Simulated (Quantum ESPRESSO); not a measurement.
# GaN/SiC(110) interfaces, stepped through the in-plane cubic lattice constant, part 3 of 10

Aim: how the results for GaN/SiC(110) interfaces change with the in-plane cubic lattice constant.

Quantum ESPRESSO 7.5; plane-wave DFT, PBE, GBRV ultrasoft pseudopotentials.

So far. Step 2 (Variable-cell relaxation, 4.34 Å):  The last row is no step: it is a fresh SCF in the final cell with a new plane-wave basis, +0 meV from the row before.

### Step 5. Relaxing cell and ions, 4.34 Å

System of this step: SiC, held at a = 4.34 Å in the (110) plane. Symmetry: Imm2, No. 44, orthorhombic system. The conventional cell has a = 3.069 Å, b = 3.120 Å, c = 4.340 Å, α = 90.00°, β = 90.00°, γ = 90.00°. Nearest to Si lie 4 C at 1.88 to 1.90 Å. C has 4 Si at 1.88 to 1.90 Å nearest. Farther neighbours are not listed.

Contents of m0.relax.in:

```
&control
  prefix = 'm0.relax'
  outdir = './out'
  pseudo_dir = './pseudo'
  nstep = 70
  forc_conv_thr = 0.0004
  calculation = 'vc-relax'
/
&system
  ibrav = 0
  nat = 4
  ntyp = 2
  ecutwfc = 48
  ecutrho = 240
  occupations = 'smearing'
  smearing = 'fd'
  degauss = 0.002
/
&electrons
  conv_thr = 1e-09
  mixing_beta = 0.4
  electron_maxstep = 120
/
&ions
/
&cell
  cell_dofree = 'z'
  press_conv_thr = 0.4
/
ATOMIC_SPECIES
  Si  28.0850  si_pbe_v1.uspp.F.UPF
  C   12.0110  c_pbe_v1.2.uspp.F.UPF
CELL_PARAMETERS angstrom
  4.34000000000000 0.00000000000000 0.00000000000000
  0.00000000000000 3.06884343034962 0.00000000000000
  0.00000000000000 0.00000000000000 3.12009311563645
ATOMIC_POSITIONS crystal
  Si  0.000000000000 0.000000000000 0.000000000000
  C   0.250000000000 0.500000000000 0.000000000000
  Si  0.500000000000 0.500000000000 0.500000000000
  C   0.750000000000 0.000000000000 0.500000000000
K_POINTS automatic
  3 4 4 0 0 0
```

Launch:

```sh
OMP_NUM_THREADS=1 mpirun -n 4 pw.x -nk 2 -in m0.relax.in > m0.relax.out
```

The program printed:

```text
[banner, memory and clock lines left out]
Program PWSCF v.7.5 starts

          URL

     Found identity + ( -0.5000 -0.5000 -0.5000) symmetry
     This is a supercell, fractional translations are disabled
     Message from routine setup:
     using ibrav=0 with symmetry is DISCOURAGED, use correct ibrav instead

     bravais-lattice index     =            0
     lattice parameter (alat)  =       8.2014  a.u.
     unit-cell volume          =     280.4327 (a.u.)^3
     number of atoms/cell      =            4
     number of atomic types    =            2
     number of electrons       =        16.00
     number of Kohn-Sham states=           12
     kinetic-energy cutoff     =      48.0000  Ry
     charge density cutoff     =     240.0000  Ry
     scf convergence threshold =      1.0E-09
     mixing beta               =       0.4000
     number of iterations used =            8  plain     mixing
     energy convergence thresh.=      1.0E-04
     force convergence thresh. =      4.0E-04
     press convergence thresh. =      4.0E-01
     Exchange-correlation= SLA  PW   PBE  PBE
                           (   1   4   3   4   0   0   0)
     nstep                     =           70

     celldm(1)=   8.201411  celldm(2)=   0.000000  celldm(3)=   0.000000
     celldm(4)=   0.000000  celldm(5)=   0.000000  celldm(6)=   0.000000

     crystal axes: (cart. coord. in units of alat)
               a(1) = (   1.000000   0.000000   0.000000 )
               a(2) = (   0.000000   0.707107   0.000000 )
               a(3) = (   0.000000   0.000000   0.718915 )

     reciprocal axes: (cart. coord. in units 2 pi/alat)
               b(1) = (  1.000000  0.000000  0.000000 )
               b(2) = (  0.000000  1.414214  0.000000 )
               b(3) = (  0.000000  0.000000  1.390984 )

     PseudoPot. # 1 for Si read from file:
     ./pseudo/si_pbe_v1.uspp.F.UPF
     Pseudo is Ultrasoft + core correction, Zval =  4.0
     Generated by new atomic code, or converted to UPF format
     Using radial grid of  899 points,  6 beta functions with:
                l(1) =   0
                l(2) =   0
                l(3) =   1
                l(4) =   1
                l(5) =   2
                l(6) =   2
     Q(r) pseudized with  8 coefficients,  rinner =    0.900   0.900   0.900
                                                       0.900   0.900

     PseudoPot. # 2 for C  read from file:
     ./pseudo/c_pbe_v1.2.uspp.F.UPF
     Pseudo is Ultrasoft + core correction, Zval =  4.0
     Generated by new atomic code, or converted to UPF format
     Using radial grid of  721 points,  4 beta functions with:
                l(1) =   0
                l(2) =   0
                l(3) =   1
                l(4) =   1
     Q(r) pseudized with  8 coefficients,  rinner =    1.100   1.100   1.100

     atomic species   valence    mass     pseudopotential
     Si                4.00    28.08500     Si( 1.00)
     C                 4.00    12.01100     C ( 1.00)

      4 Sym. Ops. (no inversion) found

   Cartesian axes

     site n.     atom                  positions (alat units)
         1        Si     tau(   1) = (   0.0000000   0.0000000   0.0000000  )
         2        C      tau(   2) = (   0.2500000   0.3535534   0.0000000  )
         3        Si     tau(   3) = (   0.5000000   0.3535534   0.3594577  )
         4        C      tau(   4) = (   0.7500000   0.0000000   0.3594577  )

     number of k points=    18  Fermi-Dirac smearing, width (Ry)=  0.0020
                       cart. coord. in units 2pi/alat
        k(    1) = (   0.0000000   0.0000000   0.0000000), wk =   0.0416667
        k(    2) = (   0.0000000   0.0000000   0.3477460), wk =   0.0833333
        k(    3) = (   0.0000000   0.0000000  -0.6954921), wk =   0.0416667
        k(    4) = (   0.0000000   0.3535534   0.0000000), wk =   0.0833333
        k(    5) = (   0.0000000   0.3535534   0.3477460), wk =   0.1666667
        k(    6) = (   0.0000000   0.3535534  -0.6954921), wk =   0.0833333
        k(    7) = (   0.0000000  -0.7071068   0.0000000), wk =   0.0416667
        k(    8) = (   0.0000000  -0.7071068   0.3477460), wk =   0.0833333
        k(    9) = (   0.0000000  -0.7071068  -0.6954921), wk =   0.0416667
        k(   10) = (   0.3333333   0.0000000   0.0000000), wk =   0.0833333
        k(   11) = (   0.3333333   0.0000000   0.3477460), wk =   0.1666667
        k(   12) = (   0.3333333   0.0000000  -0.6954921), wk =   0.0833333
        k(   13) = (   0.3333333   0.3535534   0.0000000), wk =   0.1666667
        k(   14) = (   0.3333333   0.3535534   0.3477460), wk =   0.3333333
        k(   15) = (   0.3333333   0.3535534  -0.6954921), wk =   0.1666667
        k(   16) = (   0.3333333  -0.7071068   0.0000000), wk =   0.0833333
        k(   17) = (   0.3333333  -0.7071068   0.3477460), wk =   0.1666667
        k(   18) = (   0.3333333  -0.7071068  -0.6954921), wk =   0.0833333

     Dense  grid:    17593 G-vectors     FFT dimensions: (  45,  30,  30)

     Smooth grid:    12555 G-vectors     FFT dimensions: (  40,  25,  27)

     Initial potential from superposition of free atoms

     starting charge      15.9986, renormalised to      16.0000
     Starting wfcs are   16 randomized atomic wfcs

     per-process dynamical memory:    18.8 Mb

     Self-consistent Calculation

     iteration #  1     ecut=    48.00 Ry     beta= 0.40
     Davidson diagonalization with overlap
     ethr =  1.00E-02,  avg # of iterations =  3.3

     total energy              =     -42.08897845 Ry
     estimated scf accuracy    <       0.87150866 Ry

     iteration #  2     ecut=    48.00 Ry     beta= 0.40
     Davidson diagonalization with overlap
     ethr =  5.45E-03,  avg # of iterations =  2.0

     total energy              =     -42.22317986 Ry
     estimated scf accuracy    <       0.03133473 Ry

     iteration #  3     ecut=    48.00 Ry     beta= 0.40
     Davidson diagonalization with overlap
     ethr =  1.96E-04,  avg # of iterations =  4.1

     total energy              =     -42.22733118 Ry
     estimated scf accuracy    <       0.00877203 Ry

     iteration #  4     ecut=    48.00 Ry     beta= 0.40
     Davidson diagonalization with overlap
     ethr =  5.48E-05,  avg # of iterations =  1.8

     total energy              =     -42.22796999 Ry
     estimated scf accuracy    <       0.00077327 Ry

     iteration #  5     ecut=    48.00 Ry     beta= 0.40
     Davidson diagonalization with overlap
     ethr =  4.83E-06,  avg # of iterations =  3.9

     total energy              =     -42.22797407 Ry
     estimated scf accuracy    <       0.00024016 Ry

[...]
Starting wfcs are   16 randomized atomic wfcs

     per-process dynamical memory:    32.1 Mb

     Self-consistent Calculation

     iteration #  1     ecut=    48.00 Ry     beta= 0.40
     Davidson diagonalization with overlap
     c_bands:  1 eigenvalues not converged
     c_bands:  1 eigenvalues not converged
     c_bands:  1 eigenvalues not converged
     ethr =  1.00E-06,  avg # of iterations = 16.6

     total energy              =     -42.08939269 Ry
     estimated scf accuracy    <       0.88045897 Ry

     iteration #  2     ecut=    48.00 Ry     beta= 0.40
     Davidson diagonalization with overlap
     ethr =  5.50E-03,  avg # of iterations =  2.0

     total energy              =     -42.22357804 Ry
     estimated scf accuracy    <       0.03074816 Ry

     iteration #  3     ecut=    48.00 Ry     beta= 0.40
     Davidson diagonalization with overlap
     ethr =  1.92E-04,  avg # of iterations =  2.8

     total energy              =     -42.22764671 Ry
     estimated scf accuracy    <       0.00871249 Ry

     iteration #  4     ecut=    48.00 Ry     beta= 0.40
     Davidson diagonalization with overlap
     ethr =  5.45E-05,  avg # of iterations =  1.8

     total energy              =     -42.22814754 Ry
     estimated scf accuracy    <       0.00083171 Ry

     iteration #  5     ecut=    48.00 Ry     beta= 0.40
     Davidson diagonalization with overlap
     ethr =  5.20E-06,  avg # of iterations =  3.3

     total energy              =     -42.22812254 Ry
     estimated scf accuracy    <       0.00020480 Ry

     iteration #  6     ecut=    48.00 Ry     beta= 0.40
     Davidson diagonalization with overlap
     ethr =  1.28E-06,  avg # of iterations =  2.2

     total energy              =     -42.22816384 Ry
     estimated scf accuracy    <       0.00000460 Ry

     iteration #  7     ecut=    48.00 Ry     beta= 0.40
     Davidson diagonalization with overlap
     ethr =  2.87E-08,  avg # of iterations =  3.2

     total energy              =     -42.22816418 Ry
     estimated scf accuracy    <       0.00000989 Ry

     iteration #  8     ecut=    48.00 Ry     beta= 0.40
     Davidson diagonalization with overlap
     ethr =  2.87E-08,  avg # of iterations =  2.0

     total energy              =     -42.22816549 Ry
     estimated scf accuracy    <       0.00000026 Ry

     iteration #  9     ecut=    48.00 Ry     beta= 0.40
     Davidson diagonalization with overlap
     ethr =  1.60E-09,  avg # of iterations =  2.4

     total energy              =     -42.22816557 Ry
     estimated scf accuracy    <          4.6E-09 Ry

     iteration # 10     ecut=    48.00 Ry     beta= 0.40
     Davidson diagonalization with overlap
     ethr =  2.91E-11,  avg # of iterations =  3.8

     total energy              =     -42.22816557 Ry
     estimated scf accuracy    <          9.7E-09 Ry

     iteration # 11     ecut=    48.00 Ry     beta= 0.40
     Davidson diagonalization with overlap
     ethr =  2.91E-11,  avg # of iterations =  2.0

     total energy              =     -42.22816558 Ry
     estimated scf accuracy    <          2.1E-10 Ry

     iteration # 12     ecut=    48.00 Ry     beta= 0.40
     Davidson diagonalization with overlap
     ethr =  1.29E-12,  avg # of iterations =  2.7

     End of self-consistent calculation

          k = 0.0000 0.0000 0.0000 (  1559 PWs)   bands (ev):

    -5.9288  -0.8705   1.7203   6.1231   6.3470   9.3985   9.4983   9.5197
    10.7793  13.7205  15.6701  16.6334

          k = 0.0000 0.0000 0.3491 (  1565 PWs)   bands (ev):

    -5.1379  -0.9254   2.2164   3.9011   6.7440   6.9251   7.9699   9.3421
    12.6273  16.6032  16.8568  17.0097

          k = 0.0000 0.0000-0.6981 (  1576 PWs)   bands (ev):

    -2.9556  -2.9556   3.5463   3.5463   5.1434   5.1435   8.3093   8.3093
    15.0230  15.0230  18.3579  18.3579

          k = 0.0000 0.3536 0.0000 (  1575 PWs)   bands (ev):

    -5.1146  -0.8552   2.2415   3.9586   6.7287   6.8248   8.0315   9.2387
    12.4137  16.4464  16.6815  17.2951

          k = 0.0000 0.3536 0.3491 (  1573 PWs)   bands (ev):

    -4.3372  -0.6663   2.4495   4.4831   4.7810   6.1107   7.5423   7.5616
    13.5212  14.6424  15.8191  18.7223

          k = 0.0000 0.3536-0.6981 (  1556 PWs)   bands (ev):

    -2.2301  -2.2301   3.3045   3.3045   5.6523   5.6523   6.3413   6.3413
    13.1554  13.1554  15.9498  15.9498

          k = 0.0000-0.7071 0.0000 (  1568 PWs)   bands (ev):

    -2.8689  -2.8689   3.5579   3.5579   5.1893   5.1893   8.1800   8.1800
    14.8434  14.8435  18.1063  18.1063

          k = 0.0000-0.7071 0.3491 (  1566 PWs)   bands (ev):

    -2.1691  -2.1691   3.2569   3.2569   5.6737   5.6737   6.3489   6.3489
    13.0819  13.0819  15.8861  15.8862

          k = 0.0000-0.7071-0.6981 (  1572 PWs)   bands (ev):

    -0.9193  -0.9193   1.6422   1.6422   6.2989   6.2989   6.3071   6.3071
    10.8455  10.8455  13.8205  13.8205

          k = 0.3333 0.0000 0.0000 (  1594 PWs)   bands (ev):

    -5.2036  -3.1321   4.4605   6.7141   6.9264   7.7043   8.2518   8.4228
    12.0797  14.6274  14.9819  16.8079

          k = 0.3333 0.0000 0.3491 (  1577 PWs)   bands (ev):

    -4.4441  -2.5443   2.6024   4.4875   6.3890   7.4253   8.6132   8.8489
    13.7307  15.5007  17.0592  17.3878

          k = 0.3333 0.0000-0.6981 (  1566 PWs)   bands (ev):

    -2.5722  -2.5722   1.3887   1.3887   7.7940   7.7940   8.4072   8.4072
    15.3046  15.3046  16.5239  16.5239

          k = 0.3333 0.3536 0.0000 (  1581 PWs)   bands (ev):

    -4.4197  -2.5113   2.7159   4.6047   6.3701   7.2418   8.4716   8.8172
    13.5384  15.2978  17.1773  17.5101

          k = 0.3333 0.3536 0.3491 (  1569 PWs)   bands (ev):

    -3.6760  -1.9385   2.8401   4.3911   4.4567   6.0907   7.3852   8.3801
    14.4890  15.4764  17.3223  17.7693

          k = 0.3333 0.3536-0.6981 (  1572 PWs)   bands (ev):

    -1.8884  -1.8884   2.0115   2.0115   5.6052   5.6052   7.2893   7.2893
    13.7062  13.7062  17.8356  17.8356

          k = 0.3333-0.7071 0.0000 (  1574 PWs)   bands (ev):

    -2.4830  -2.4830   1.4293   1.4293   7.7722   7.7722   8.2820   8.2820
    15.0996  15.0996  16.4624  16.4624

          k = 0.3333-0.7071 0.3491 (  1572 PWs)   bands (ev):

    -1.8264  -1.8264   2.0193   2.0193   5.5722   5.5722   7.2440   7.2440
    13.6739  13.6739  17.7953  17.7953

          k = 0.3333-0.7071-0.6981 (  1544 PWs)   bands (ev):

    -0.7452  -0.7452   2.1571   2.1571   4.9609   4.9609   5.0867   5.0867
    13.5108  13.5108  16.6102  16.6103

     the Fermi energy is    10.1367 ev

!    total energy              =     -42.22816558 Ry
     estimated scf accuracy    <          5.9E-12 Ry
     smearing contrib. (-TS)   =      -0.00000000 Ry
     internal energy E=F+TS    =     -42.22816558 Ry

     The total energy is F=E-TS. E is the sum of the following terms:
     one-electron contribution =      11.18764598 Ry
     hartree contribution      =       4.68683549 Ry
     xc contribution           =     -16.24544527 Ry
     ewald contribution        =     -41.85720178 Ry

     convergence has been achieved in  12 iterations

     Forces acting on atoms (cartesian axes, Ry/au):

     atom    1 type  1   force =    -0.00002394    0.00000000    0.00000000
     atom    2 type  2   force =     0.00002336    0.00000000    0.00000000
     atom    3 type  1   force =    -0.00002383    0.00000000    0.00000000
     atom    4 type  2   force =     0.00002441    0.00000000    0.00000000

     Total force =     0.000048     Total SCF correction =     0.000000

     Computing stress (Cartesian axis) and pressure

          total   stress  (Ry/bohr**3)                   (kbar)     P=       31.25
   0.00021051   0.00000000   0.00000000           30.97        0.00        0.00
   0.00000000   0.00042662   0.00000000            0.00       62.76        0.00
   0.00000000   0.00000000   0.00000026            0.00        0.00        0.04

     XML data file, charge density, pseudopotentials, collected wavefunctions

                                        0.00s GPU  (    1230 calls)
```

Elapsed: 9.6 s, on 4 MPI ranks of Intel Xeon at 2.70GHz, shared host; peak memory 0.29 GiB; 37 s of CPU time.

Relaxation path:

```
step  energy less that of the first step (eV)  largest force (eV/Å)  volume (Å³)
   1                                   0.0000                0.1289        41.56
   2                                  -0.0018                0.0008        41.40
   3                                  -0.0018                0.0006        41.40
   4                                  -0.0018                0.0006        41.40
```

```
     cell as run  before  after  change
           a (Å)   4.340  4.340  +0.0 %
           b (Å)   3.069  3.069  -0.0 %
           c (Å)   3.120  3.108  -0.4 %
volume (Å³/atom)   10.39  10.35  -0.4 %
```

 The last row is no step: it is a fresh SCF in the final cell with a new plane-wave basis, +0 meV from the row before.

Read from the output:

- free energy: -574.5435 eV
- Fermi energy: 10.14 eV

(Continued in part 4 of 10.)

[Logs are printed without paths, hosts, clocks, repeated set-up lines and the standing remarks that a program may print on its own settings, such as how far it seeks lower states.]

[Hosts, paths, dates, database ids (printed as entryN), source tags and the programs' standing remarks are cut or masked in the printed files.]

[Maps of the electrostatic potential energy from the unnamed code leave out the sawtooth potential of an applied field or a dipole correction, so their vacuum need not be flat; planar profiles and work functions include it.]
